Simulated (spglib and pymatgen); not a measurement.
**Cs$_{2}$SmCuCl$_{6}$: one structure**

An unreduced description of a crystal follows.

```xyz
10
Lattice="0.0000 5.2510 -5.2510 10.5020 10.5020 10.5020 -5.2510 -5.2510 -10.5020" Properties=species:S:1:pos:R:3 pbc="T T T"
Cl    -4.4831    -0.2691   -13.3561
Cl     0.7679     4.8428    -8.1051
Cl     3.3238     7.5379    -2.8541
Cl    -4.4831    -2.9641   -10.6611
Cl    -1.7881     2.2869    -8.1051
Cl     0.7679     2.2869    -5.5492
Cs     3.3934     4.9124    -0.2286
Cs    -1.8576    -0.3386    -5.4796
Cu     6.0189     7.5379     2.3969
Sm     0.7679     2.2869    -2.8541
```

Q: What is the symmetry of this crystal? Give space group, standard cell and sites.

A: Cubic, point group m-3m, Pearson symbol cF40; the primitive cell holds 10 atoms. Sites, in one of the equivalent choices of origin:

Space group Fm-3m (No. 225); a = 10.5020 Å, b = 10.5020 Å, c = 10.5020 Å, α = 90.00°, β = 90.00°, γ = 90.00°

```tsv
atom	site	symmetry	x	y	z
Cs	8c	-43m	0.2500	0.2500	0.2500
Sm	4a	m-3m	0.0000	0.0000	0.0000
Cu	4b	m-3m	0.5000	0.5000	0.5000
Cl	24e	4m.m	0.0000	0.0000	0.2566
```

Structure: Materials Project mp-1111449, relaxed with DFT. By spglib and pymatgen, symprec 0.01 Å.
